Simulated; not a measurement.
Species: H₇AlSi₂, SMILES `[SiH3][AlH][SiH3]` (charge 0, multiplicity 1).

Question: Give a relaxed geometry from B3LYP-D3(BJ)/def2-TZVP.

Answer: the end point of this relaxation (outside a Z-matrix the atoms follow the SMILES, hydrogens last).
Z-matrix (Å, degrees):
```
Al
H 1 1.5867
Si 1 2.4624 2 118.52
H 3 1.4860 1 113.01 2 -176.89
H 3 1.4880 4 107.52 1 -123.05
H 3 1.4885 4 107.39 5 -114.86
Si 1 2.4624 2 118.50 3 179.71
H 7 1.4860 1 113.02 2 -178.93
H 7 1.4881 8 107.48 1 -122.65
H 7 1.4883 8 107.43 9 -114.86
```
